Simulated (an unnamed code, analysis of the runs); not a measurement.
# Conductance against length: chain of 1 thiophene ring with direct metal-carbon ends, between Au (111) faces with adatoms, and longer members

How fast does the conductance fall as the molecule grows?

Program: the unnamed code. Level of theory: DFT PBE, plane waves, PAW; relaxation of a junction, electrodes held but for their tips, in the first sound run; inputs show where later runs differ. Results are calculated unless marked as measured.

This is a report of a sequence of runs, with most program output left out.

## Step 1: Set-up

The cell holds 81 atoms: 74 Au, 4 C, 1 S and 2 H. Cell: a = 8.825 Å, b = 8.825 Å, c = 27.675 Å, α = 90.0°, β = 90.0°, γ = 60.0°. Electrodes: Au (111) 3x3 face with an adatom; the apex atoms were set 6.395 Å apart; the free molecule is c1ccsc1. Regions: lower lead, 37 atoms (37 Au); bridge, 7 atoms (4 C, 1 S and 2 H); upper lead, 37 atoms (37 Au). The structure is stacked along c, and the current runs across the ab planes.

## Step 2: Relaxation of the scattering region, 81 atoms, units 1

The bridge and the electrodes' tips relax, while 72 atoms stay at the lead's spacing, so that the ends still repeat as a lead.

Contents of input.yaml:

```yaml
crystal:
  lattice:
    - [8.8246926292, 0.0, 0.0]
    - [4.4123463146, 7.6424079975, 0.0]
    - [0.0, 0.0, 27.6749700558]
  atoms:
    - { symbol: Au, position: [0.722222222, 0.722222222, 0.0] }
    - { symbol: Au, position: [0.722222222, 0.055555556, 0.0] }
    - { symbol: Au, position: [0.722222222, 0.388888889, 0.0] }
    - { symbol: Au, position: [0.055555556, 0.722222222, 0.0] }
    - { symbol: Au, position: [0.055555556, 0.055555556, 0.0] }
    - { symbol: Au, position: [0.055555556, 0.388888889, 0.0] }
    - { symbol: Au, position: [0.388888889, 0.722222222, 0.0] }
    - { symbol: Au, position: [0.388888889, 0.055555556, 0.0] }
[... 69 atom lines left out ...]
    - { symbol: Au, position: [0.944444444, 0.277777778, 0.913214825] }
    - { symbol: Au, position: [0.277777778, 0.611111111, 0.913214825] }
    - { symbol: Au, position: [0.277777778, 0.944444444, 0.913214825] }
    - { symbol: Au, position: [0.277777778, 0.277777778, 0.913214825] }
kpoints:
  mp_grid: { grid: [2, 2, 1] }
scf:
  occupations: { method: fermi_dirac, width: 0.1 }
hamiltonian:
  xc: pbe
relax:
  constraints:
    - { sites: [0, 1, 2, 3, 4, 5, 6, 7, 8, 9, 10, 11, 12, 13, 14, 15, 16, 17, 18, 19, 20, 21, 22, 23, 24, 25, 26, 27, 28, 29, 30, 31, 32, 33, 34, 35, 45, 46, 47, 48, 49, 50, 51, 52, 53, 54, 55, 56, 57, 58, 59, 60, 61, 62, 63, 64, 65, 66, 67, 68, 69, 70, 71, 72, 73, 74, 75, 76, 77, 78, 79, 80] }
  f_tol: 0.05
  max_steps: 35
```

On the command line:

```console
$ dft run input.yaml --threads 16 --pin off --max-ram 61440MiB --backend cuda --events-out ev --progress --plain --runs-dir out
```

The job ended after 7.4 s (1 × NVIDIA GB200 with 16 threads of Arm Neoverse V2, shared host; peak memory 1.8 GiB).

Step by step:

| step | energy less that of the first step (eV) | largest force component (eV/Å) |
| --- | --- | --- |
| 1 | 0.0000 | 1.4912 |
| 2 | -0.0571 | 0.6999 |
| 3 | -0.0749 | 0.1616 |
| 4 | -0.0755 | 0.1183 |
| 5 | -0.0767 | 0.0064 |

The atoms that moved most (Å):

| atom | dx | dy | dz | length |
| --- | --- | --- | --- | --- |
| C41 | -0.093 | -0.005 | 0.035 | 0.099 |
| C38 | -0.093 | 0.005 | -0.035 | 0.099 |
| S42 | -0.088 | 0.000 | 0.000 | 0.088 |
| C40 | -0.087 | -0.001 | -0.010 | 0.087 |
| C39 | -0.087 | 0.001 | 0.010 | 0.087 |
| H44 | -0.071 | -0.002 | -0.022 | 0.075 |
| H43 | -0.071 | 0.002 | 0.022 | 0.075 |
| Au37 | -0.008 | 0.027 | -0.014 | 0.032 |

This step gave:

* energy at zero smearing: -974976.6656 eV

The largest force component on a free atom ends at 0.006 eV/Å, under the limit of 0.05. The apex atoms end 6.42 Å apart, and their nearest bridge atoms lie at 2.00 Å (Au–C) and 2.00 Å (Au–C).

## Step 3: Transmission between the leads, 81 atoms, units 1

This step: DFT PBE, plane waves, PAW; transmission of a junction between electrodes (unnamed code).

The cell is now read as a scatterer between two semi-infinite leads, named by two sites one period apart. The scattering states in its self-consistent potential are matched to the leads' states at each energy. A mesh across the current samples the surface zone of the faces.

Contents of input.yaml:

```yaml
crystal:
  lattice:
    - [8.8246926292, 0.0, 0.0]
    - [4.4123463146, 7.6424079975, 0.0]
    - [0.0, 0.0, 27.6749700558]
  atoms:
    - { symbol: Au, position: [0.722222222, 0.722222222, -1.0e-10] }
    - { symbol: Au, position: [0.722222222, 0.055555556, -1.0e-10] }
    - { symbol: Au, position: [0.722222222, 0.388888889, -1.0e-10] }
    - { symbol: Au, position: [0.055555556, 0.722222222, -1.0e-10] }
    - { symbol: Au, position: [0.0555555555, 0.055555556, -1.0e-10] }
    - { symbol: Au, position: [0.0555555555, 0.388888889, -1.0e-10] }
    - { symbol: Au, position: [0.388888889, 0.722222222, -1.0e-10] }
    - { symbol: Au, position: [0.3888888885, 0.055555556, -1.0e-10] }
[... 69 atom lines left out ...]
    - { symbol: Au, position: [0.944444444, 0.277777778, 0.9132148249] }
    - { symbol: Au, position: [0.277777778, 0.611111111, 0.9132148249] }
    - { symbol: Au, position: [0.277777778, 0.944444444, 0.9132148249] }
    - { symbol: Au, position: [0.277777778, 0.277777778, 0.9132148249] }
kpoints:
  mp_grid: { grid: [4, 4, 1] }
scf:
  occupations: { method: fermi_dirac, width: 0.1 }
hamiltonian:
  xc: pbe
output:
  transmission: { leads: [[72, 0]], e_range: [-0.7, 0.7], de: 0.035, kmesh: [4, 4] }
  dos: { projected: true, e_range: [-5, 4] }
  write_potential: true
  write_density: true
  volumetric_format: npy
```

The job ended after 2.7 min (1 × NVIDIA GB200 with 16 threads; peak memory 16 GiB; 20 min of CPU time).

This step gave:

```
energy at zero smearing                                      : -974978.9792 eV
transmission at the energy nearest the Fermi level, one spin : 0.2953
step of the lead's Hamiltonian                               : 24.8 meV
conductance of the junction                                  : 0.3005 G₀
conductance of the bulk lead, a 3×3 cell, mean over the mesh : 7.682 G₀
channels of the bulk lead, one spin, mean over the mesh      : 7.688
```

Table of transmission, one spin by energy, zero at the Fermi level:

| energy (eV) | transmission, one spin |
| --- | --- |
| -0.700 | 0.377 |
| -0.665 | 0.383 |
| -0.595 | 0.418 |
| -0.560 | 0.456 |
| -0.490 | 0.608 |
| -0.455 | 0.751 |
| -0.420 | 0.939 |
| -0.350 | 1.13 |
| -0.315 | 1.04 |
| -0.280 | 0.903 |
| -0.210 | 0.632 |
| -0.175 | 0.558 |
| -0.105 | 0.387 |
| -0.070 | 0.340 |
| -0.035 | 0.307 |
| 0.000 | 0.295 |
| 0.035 | 0.298 |
| 0.070 | 0.243 |
| 0.105 | 0.220 |
| 0.175 | 0.186 |
| 0.210 | 0.162 |
| 0.280 | 0.165 |
| 0.315 | 0.185 |
| 0.350 | 0.266 |
| 0.385 | 0.48 |
| 0.420 | 0.243 |
| 0.455 | 0.247 |
| 0.490 | 0.273 |
| 0.560 | 0.0995 |
| 0.595 | 0.0951 |
| 0.665 | 0.0906 |
| 0.700 | 0.0885 |

Open channels of the lead, one spin against energy, zero at the Fermi level:

energy (eV), open channels of the lead, one spin and a bar from the least value:
```
   -0.700       5.62 
   -0.665       5.81 ###
   -0.595       5.81 ###
   -0.560       5.81 ###
   -0.490       5.81 ###
   -0.455       5.81 ###
   -0.420       6.56 ##############
   -0.350       6.56 ##############
   -0.315       7.31 #########################
   -0.280       7.69 ##############################
   -0.210       7.69 ##############################
   -0.175       7.69 ##############################
   -0.105       7.69 ##############################
   -0.070       7.69 ##############################
   -0.035       7.69 ##############################
    0.000       7.69 ##############################
    0.035       7.69 ##############################
    0.070       7.56 ############################
    0.105       7.69 ##############################
    0.175       7.69 ##############################
    0.210       7.31 #########################
    0.280       7.31 #########################
    0.315       7.31 #########################
    0.350       7.31 #########################
    0.420       7.31 #########################
    0.455       7.31 #########################
    0.490       7.31 #########################
    0.560       7.31 #########################
    0.595       7.31 #########################
    0.665       7.31 #########################
    0.700       7.31 #########################
```

The planar mean of the electrostatic potential energy, less the Fermi level oscillates, so the rows of the table below give means over windows of 2.45 Å about each position, cut where the curve ends. Its maxima inside the range that stand out by 2 % of the span (Å: eV): 1.3: 0.736, 3.6: 0.933, 5.9: 0.757, 10.5: 4.87, 14.7: 4.88, 19.2: 0.806, 21.6: 0.885, 24.1: 0.920, 26.5: 0.872. Its minima: 2.3: -16.0, 4.8: -16.2, 7.2: -16.0, 12.1: 2.96, 18.2: -15.8, 20.5: -16.2, 22.8: -16, 25.2: -16.2.

Planar mean of the electrostatic potential energy, less the Fermi level against z; means over each step:

| z (Å) | planar mean of the electrostatic potential energy, less the Fermi level (eV) |
| --- | --- |
| 1.23 | -7.99 |
| 3.68 | -8.01 |
| 6.12 | -7.88 |
| 8.58 | -0.965 |
| 11.03 | 3.79 |
| 13.47 | 3.47 |
| 15.93 | 3.10 |
| 18.38 | -7.42 |
| 20.83 | -7.77 |
| 23.28 | -7.74 |
| 25.73 | -7.79 |

By hand: the program gives 3.4526 × 10^13 S/m² over the cell's cross-section of 67.44 Å² = 6.744 × 10^-19 m², so one cell conducts 2.328 × 10^-5 S. Divided by G0 = 2e²/h = 7.748 × 10^-5 S this is 0.301 G0, a resistance of 42.9 kΩ.

The conductance is 0.301 G₀. The value hangs on where a semilocal functional puts the molecule's levels, which is known only roughly. The lead's Hamiltonian steps by 24.8 meV, which the program lets pass, though it counts in the error estimate. The largest term of the program's error estimate is 28 %, from the k-mesh.

## Step 4: Conductance and thermopower from T(E), 81 atoms

This step: Landauer integrals over the computed T(E), interpolated linearly between its energies (analysis of the runs above).

Conductance and thermopower are moments of T(E) over the thermal window; sliding the window along E stands for a gate that leaves T(E) rigid.

This step gave:

* conductance at 300 K, interpolated from T(E): 0.2990 G₀
* thermopower at 300 K: 15.99 μV/K
* Lorenz number over L0: 1.021

T(E) held rigid; rough near sharp steps of T(E). Conductance at 300 K against shift of the leads' level:

| shift of the leads' level (eV) | conductance at 300 K (G₀) |
| --- | --- |
| -0.350 | 1.04 |
| -0.300 | 0.951 |
| -0.250 | 0.787 |
| -0.200 | 0.628 |
| -0.150 | 0.499 |
| -0.100 | 0.399 |
| -0.050 | 0.335 |
| 0.000 | 0.299 |
| 0.050 | 0.267 |
| 0.100 | 0.230 |
| 0.150 | 0.200 |
| 0.200 | 0.178 |
| 0.250 | 0.174 |
| 0.300 | 0.205 |
| 0.350 | 0.280 |

T(E) held rigid; rough near sharp steps of T(E). Table of thermopower at 300 K by shift of the leads' level:

| shift of the leads' level (eV) | thermopower at 300 K (μV/K) |
| --- | --- |
| -0.350 | 1.48 |
| -0.300 | 19.6 |
| -0.250 | 30.1 |
| -0.200 | 33.1 |
| -0.150 | 33.7 |
| -0.100 | 30.3 |
| -0.050 | 21.9 |
| 0.000 | 16.0 |
| 0.050 | 19.7 |
| 0.100 | 21.1 |
| 0.150 | 18.5 |
| 0.200 | 10.9 |
| 0.250 | -10.3 |
| 0.300 | -36.4 |
| 0.350 | -32.2 |

The two levels move by half the bias each and T(E) is held rigid. Current from the zero-bias T(E) against bias:

| bias (V) | current from the zero-bias T(E) (μA) |
| --- | --- |
| 0.000 | 0 |
| 0.100 | 2.32 |
| 0.200 | 4.69 |
| 0.300 | 7.25 |
| 0.400 | 10.2 |
| 0.500 | 13.6 |
| 0.600 | 17.7 |
| 0.700 | 22.5 |
| 0.800 | 27.6 |

By hand, Mott's formula: S = −(π²k²T/3e) d ln T/dE, and π²k²T/3e = 7.33 μV/K × eV at 300 K. The computed T is 0.340 at -0.070 eV and 0.243 at +0.070 eV, so d ln T/dE ≈ -2.40 per eV and S ≈ 17.6 μV/K, against 16.0 from the integrals.

The thermopower is 16.0 μV/K. The Lorenz ratio is 1.02, where the Wiedemann-Franz law gives 1. These values rest on a semilocal level alignment and on the mesh across the current. Moving the level by up to 0.1 eV either way gives 16 to 30 μV/K.

## Step 5: Relaxing the junction, 88 atoms, units 2

This step: DFT PBE, plane waves, PAW; relaxation of a junction, electrodes held but for their tips (unnamed code).

System of this step: chain of 2 thiophene rings with direct metal-carbon ends, between Au (111) faces with adatoms. The cell holds 88 atoms: 74 Au, 8 C, 2 S and 4 H. Cell: a = 8.825 Å, b = 8.825 Å, c = 31.613 Å, α = 90.0°, β = 90.0°, γ = 60.0°. Electrodes: Au (111) 3x3 face with an adatom; the apex atoms were set 10.333 Å apart; the free molecule is c1csc(-c2cccs2)c1. Regions: lower lead, 37 atoms (37 Au); bridge, 14 atoms (8 C, 2 S and 4 H); upper lead, 37 atoms (37 Au). The structure is stacked along c, and the current runs across the ab planes.

Contents of input.yaml:

```yaml
crystal:
  lattice:
    - [8.8246926292, 0.0, 0.0]
    - [4.4123463146, 7.6424079975, 0.0]
    - [0.0, 0.0, 31.6127241166]
  atoms:
    - { symbol: Au, position: [0.722222222, 0.722222222, 0.0] }
    - { symbol: Au, position: [0.722222222, 0.055555556, 0.0] }
    - { symbol: Au, position: [0.722222222, 0.388888889, 0.0] }
    - { symbol: Au, position: [0.055555556, 0.722222222, 0.0] }
    - { symbol: Au, position: [0.055555556, 0.055555556, 0.0] }
    - { symbol: Au, position: [0.055555556, 0.388888889, 0.0] }
    - { symbol: Au, position: [0.388888889, 0.722222222, 0.0] }
    - { symbol: Au, position: [0.388888889, 0.055555556, 0.0] }
[... 76 atom lines left out ...]
    - { symbol: Au, position: [0.944444444, 0.277777778, 0.924024987] }
    - { symbol: Au, position: [0.277777778, 0.611111111, 0.924024987] }
    - { symbol: Au, position: [0.277777778, 0.944444444, 0.924024987] }
    - { symbol: Au, position: [0.277777778, 0.277777778, 0.924024987] }
kpoints:
  mp_grid: { grid: [2, 2, 1] }
scf:
  occupations: { method: fermi_dirac, width: 0.1 }
hamiltonian:
  xc: pbe
relax:
  constraints:
    - { sites: [0, 1, 2, 3, 4, 5, 6, 7, 8, 9, 10, 11, 12, 13, 14, 15, 16, 17, 18, 19, 20, 21, 22, 23, 24, 25, 26, 27, 28, 29, 30, 31, 32, 33, 34, 35, 52, 53, 54, 55, 56, 57, 58, 59, 60, 61, 62, 63, 64, 65, 66, 67, 68, 69, 70, 71, 72, 73, 74, 75, 76, 77, 78, 79, 80, 81, 82, 83, 84, 85, 86, 87] }
  f_tol: 0.05
  max_steps: 35
```

Run time: 9.2 s. Hardware: 1 × NVIDIA GB200 with 16 threads; peak memory 1.9 GiB.

Step by step:

| step | energy less that of the first step (eV) | largest force component (eV/Å) |
| --- | --- | --- |
| 1 | 0.0000 | 1.5161 |
| 2 | -0.0898 | 0.8238 |
| 3 | -0.1250 | 0.1493 |
| 4 | -0.1271 | 0.0682 |
| 5 | -0.1279 | 0.0349 |

The atoms that moved most (Å):

| atom | dx | dy | dz | length |
| --- | --- | --- | --- | --- |
| C38 | 0.052 | 0.005 | -0.044 | 0.068 |
| C46 | -0.052 | -0.005 | 0.044 | 0.068 |
| S42 | 0.042 | 0.021 | -0.006 | 0.048 |
| S47 | -0.042 | -0.021 | 0.006 | 0.048 |
| C45 | -0.040 | 0.010 | 0.004 | 0.041 |
| C39 | 0.040 | -0.010 | -0.004 | 0.041 |
| H51 | -0.034 | 0.020 | 0.004 | 0.040 |
| H48 | 0.034 | -0.020 | -0.004 | 0.040 |

The largest force component on a free atom ends at 0.035 eV/Å, under the limit of 0.05. The apex atoms end 10.36 Å apart, and their nearest bridge atoms lie at 2.01 Å (Au–C) and 2.01 Å (Au–C).

## Step 6: Transmission, 88 atoms, units 2

This step: DFT PBE, plane waves, PAW; transmission of a junction between electrodes (unnamed code).

The transmission is computed for this geometry in the same way.

Contents of input.yaml:

```yaml
crystal:
  lattice:
    - [8.8246926292, 0.0, 0.0]
    - [4.4123463146, 7.6424079975, 0.0]
    - [0.0, 0.0, 31.6127241166]
  atoms:
    - { symbol: Au, position: [0.722222222, 0.722222222, -2.4e-09] }
    - { symbol: Au, position: [0.722222222, 0.055555556, -2.4e-09] }
    - { symbol: Au, position: [0.722222222, 0.388888889, -2.4e-09] }
    - { symbol: Au, position: [0.055555556, 0.722222222, -2.4e-09] }
    - { symbol: Au, position: [0.055555556, 0.055555556, -2.4e-09] }
    - { symbol: Au, position: [0.055555556, 0.388888889, -2.4e-09] }
    - { symbol: Au, position: [0.388888889, 0.722222222, -2.4e-09] }
    - { symbol: Au, position: [0.388888889, 0.055555556, -2.4e-09] }
[... 76 atom lines left out ...]
    - { symbol: Au, position: [0.944444444, 0.277777778, 0.9240249846] }
    - { symbol: Au, position: [0.277777778, 0.611111111, 0.9240249846] }
    - { symbol: Au, position: [0.277777778, 0.944444444, 0.9240249846] }
    - { symbol: Au, position: [0.277777778, 0.277777778, 0.9240249846] }
kpoints:
  mp_grid: { grid: [4, 4, 1] }
scf:
  occupations: { method: fermi_dirac, width: 0.1 }
hamiltonian:
  xc: pbe
output:
  transmission: { leads: [[79, 0]], e_range: [-0.7, 0.7], de: 0.035, kmesh: [4, 4] }
  dos: { projected: true, e_range: [-5, 4] }
  write_potential: true
  write_density: true
  volumetric_format: npy
```

It took 6.5 min on 1 × NVIDIA GB200 with 16 threads; peak memory 19 GiB.

Numbers from this step:

* energy at zero smearing: -976915.9907 eV
* transmission at the energy nearest the Fermi level, one spin: 0.2395
* step of the lead's Hamiltonian: 21.8 meV
* conductance of the junction: 0.2792 G₀
* conductance of the bulk lead, a 3×3 cell, mean over the mesh: 7.685 G₀

(Continued in part 2 of 2.)

[Logs are printed without paths, hosts, clocks, repeated set-up lines and the standing remarks that a program may print on its own settings, such as how far it seeks lower states.]

[Hosts, paths, dates, database ids (printed as entryN), source tags and the programs' standing remarks are cut or masked in the printed files.]
